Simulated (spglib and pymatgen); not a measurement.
Space group P6₃/mmc (No. 194); a = 5.2646 Å, b = 5.2646 Å, c = 4.2690 Å, α = 90.00°, β = 90.00°, γ = 120.00°

```json
[
 {"atom": "Zr", "site": "2c", "symmetry": "-6m2", "x": "0.3333", "y": "0.6667", "z": "0.2500"},
 {"atom": "Ni", "site": "6h", "symmetry": "mm2", "x": "0.3118", "y": "0.1559", "z": "0.2500"}
]
```

### Question
Which lines does a powder of this crystal give with neutron radiation (λ = 1.5401 Å)?

### Answer
Simulated powder pattern, neutron, λ = 1.5401 Å (kinematic, ideal powder, no thermal factors, coherent scattering alone; the 30 strongest lines at most, above 1 %, up to 2θ = 90°):

```tsv
2θ (°)	d (Å)	I/Imax (%)	hkl
19.45	4.559	3.7	(1 0 -1 0)
39.48	2.280	21	(2 0 -2 0)
42.29	2.134	26	(0002)
45.03	2.011	100	(2 0 -2 1)
46.95	1.933	1.4	(1 0 -1 2)
57.62	1.598	3.5	(2 1 -3 1)
59.24	1.558	21	(2 0 -2 2)
65.07	1.432	3.6	(3 0 -3 1)
70.10	1.341	1.0	(2 1 -3 2)
71.62	1.316	31	(2 2 -4 0)
79.27	1.207	43	(2 0 -2 3)
85.00	1.140	6.2	(4 0 -4 0)
86.84	1.120	50	(2 2 -4 2)
88.73	1.101	35	(4 0 -4 1)
89.14	1.097	2.0	(2 1 -3 3)
```

Coordinates from mp-485 of the Materials Project (computed, not measured). Worked out with spglib and pymatgen to 0.01 Å.
